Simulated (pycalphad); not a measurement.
Source of the numbers: pycalphad with the COST 507 light-alloy database (1999); pressure 1 atm. These are 1990s assessments: newer ones move some temperatures and phases. Phase fractions are per mole of atoms.

**Question.** Give the equilibrium state of Cr-15.42Mn (at.%) at 1752 °C.

**Answer.** 
```
T = 2025.00 K, P = 101325 Pa, N = 1 mol of atoms
G = -118980 J/mol, H = 65530 J/mol, S = 91.12 J/(mol K)  (SER reference)
chemical potentials (J/mol): Cr -111304, Mn -161087
phase             fraction      x(Cr)      x(Mn)
BCC_A2              0.7900     0.8688     0.1312
LIQUID              0.2100     0.7591     0.2409
```

BCC_A2 is bcc.
